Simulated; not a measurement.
Dissociation curve of SiH (cation, charge +1), singlet.

Levels: CASSCF(4,5)/aug-cc-pVTZ; RCCSD = CCSD on RHF/aug-cc-pVTZ, frozen core run with an electronic-structure code.

The active space was taken from AVAS on the full valence shells. The lowest solution found at each distance is kept, so the active orbitals can change their character along the curve. Natural occupation numbers of the active orbitals and the T1 diagnostic of RCCSD:

```tsv
R / Å	occupations	T1
1.24	1.99 1.87 0.06 0.06 0.01	0.011
1.32	1.99 1.88 0.06 0.06 0.01	0.011
1.37	1.99 1.88 0.06 0.06 0.02	0.011
1.44	1.98 1.88 0.06 0.06 0.02	0.011
1.45	1.98 1.88 0.06 0.06 0.02	0.011
1.52	1.98 1.88 0.06 0.06 0.02	0.011
1.58	1.98 1.88 0.06 0.06 0.03	0.012
1.61	1.98 1.88 0.06 0.06 0.03	0.012
1.65	1.97 1.88 0.06 0.06 0.03	0.012
1.77	1.96 1.88 0.06 0.06 0.04	0.014
1.86	1.96 1.88 0.06 0.05 0.05	0.015
2.07	1.94 1.87 0.09 0.05 0.05	0.019
2.30	1.93 1.82 0.16 0.05 0.05	0.025
2.54	1.92 1.73 0.25 0.05 0.05	0.032
2.71	1.92 1.65 0.33 0.05 0.05	—
3.06	1.92 1.48 0.51 0.04 0.04	—
3.32	1.92 1.36 0.64 0.04 0.04	—
```

Dashes: no converged value, or the column stops at the first point that the program doubted or that broke a chosen test of continuity, which isn't proof of a fault.

The T1 diagnostic of CCSD on the restricted reference of RCCSD exceeds 0.045 at 3.06 to 6.10 Å.
